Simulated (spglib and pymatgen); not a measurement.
Simulated powder pattern, Cu Kα1, λ = 1.54056 Å (kinematic, ideal powder, no thermal factors, no anomalous dispersion; the 14 strongest lines at most, above 1 %, up to 2θ = 90°):

```csv
2θ (°),I/Imax (%)
24.10,52
26.36,100
27.56,46
29.18,52
29.24,61
33.28,32
34.01,39
35.29,33
35.56,49
41.84,25
45.93,33
47.60,25
48.55,29
63.45,22
```

Task: Which structure gives this pattern?
A) MoP, P-6m2 (No. 187), a = b = 3.2348 Å, c = 3.1823 Å, α = β = 90.00°, γ = 120.00°
B) YP5, P2₁/m (No. 11), a = 4.9686 Å, b = 9.4049 Å, c = 5.3591 Å, α = γ = 90.00°, β = 102.27°
C) YSi, Cmcm (No. 63), a = 4.2866 Å, b = 10.5676 Å, c = 3.8337 Å, α = β = γ = 90.00°
D) BP, F-43m (No. 216), a = b = c = 4.5321 Å, α = β = γ = 90.00°

Result: B, YP5, P2₁/m (No. 11), a = 4.9686 Å, b = 9.4049 Å, c = 5.3591 Å, α = γ = 90.00°, β = 102.27°

Other candidates: BP, DFT-relaxed, Materials Project mp-1479; MoP, DFT-relaxed, Materials Project mp-219; YSi, DFT-relaxed, Materials Project mp-9972.

Coordinates from mp-9854 of the Materials Project (computed, not measured). (spglib and pymatgen; tolerance 0.01 Å.)
